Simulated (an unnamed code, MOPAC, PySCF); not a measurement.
Reaction (SMILES): CCC=O + 4 [H][H] (H2) -> 3 C (CH4) + O (H2O)

Wanted: energy of full hydrogenation (enthalpy at 298 K), in kcal/mol. Set-up: six Cartesian d functions in 6-31G* and its kin unless marked 5d; spin-orbit terms left out; non-relativistic; no dispersion term unless named. Ab initio and DFT rows: single points at B3LYP-D3(BJ) geometries (unnamed code), with unscaled harmonic terms from B3LYP/6-31G* (unnamed code) at its own minima. Semi-empirical rows: MOPAC heats of formation at their own minima for 298 K.

```csv
species,coefficient,"E at M06-2X/6-31G* (5d) (PySCF), Eh","E at M06-2X/def2-TZVPD (PySCF), Eh","H(298 K) - E, kcal/mol","heat of formation at PM3 (MOPAC), kcal/mol"
CCC=O,-1,-193.04525,-193.12941,56.97,-48.63
[H][H] (H2),-4,-1.16368,-1.16852,8.44,-13.39
C (CH4),+3,-40.48157,-40.50048,30.76,-13.03
O (H2O),+1,-76.37220,-76.42916,15.65,-53.43
```

Measured values: Active Thermochemical Tables 1.112 (ions: stationary electron), as tabulated in the package chemicals; CRC Handbook, as tabulated in the package chemicals; they hold spin-orbit and core effects, anharmonicity and other conformers.  Value to compare with, the measured value: -66.9 kcal/mol. 1 Eh = 627.5095 kcal/mol.

**Question.** Compute it at each level from the table, and compare with the measured value.

**Answer.** 
- M06-2X/6-31G* (5d): the sum of coefficient times E is -0.11694 Eh, or -73.38 kcal/mol; the thermal terms add 17.20. Result: -56.2 kcal/mol. Its error against the measured value is 10.7 kcal/mol.
- M06-2X/def2-TZVPD: the sum of coefficient times E is -0.12711 Eh, or -79.76 kcal/mol; the thermal terms add 17.20. Result: -62.6 kcal/mol. Its error against the measured value is 4.3 kcal/mol.
- PM3: the sum of coefficient times heat of formation is 9.67 kcal/mol; it needs no thermal term. Its error against the measured value is 76.6 kcal/mol.
